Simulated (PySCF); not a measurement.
Gas-phase reaction: 2 H₂CSiH₂ + C₂H₄ = 2 vinylsilane

Method: PySCF energies plus ideal-gas RRHO corrections (1 bar). † marks an energy on the PBE0/def2-TZVP geometry and frequencies; other levels use their own. CCSD(T) freezes the core. 6-31G* has spherical d functions here. All species are closed-shell singlets. B3LYP is the form with VWN-RPA correlation. H₂CSiH₂: computed as isolated molecules; such fragments, hydroxides, amides, oligomers or adducts are transient or little studied in the gas. CCSD(T) isn't extrapolated to the basis-set limit.

```
level                ΔH°(298 K), kJ
-------------------  --------------
B3LYP/6-31G*                      ?
CCSD(T)/def2-SVP†              -254
CCSD(T)/def2-TZVPP†            -251
HF/def2-TZVP†                     ?
r2SCAN/def2-TZVP†              -251
LDA/def2-TZVP†                 -256
ωB97M-V/def2-TZVP†                ?
```

### Question
What belongs in the gaps?

### Answer

- B3LYP/6-31G*, ΔH°(298 K), kJ: -255
- HF/def2-TZVP†, ΔH°(298 K), kJ: -293
- ωB97M-V/def2-TZVP†, ΔH°(298 K), kJ: -262
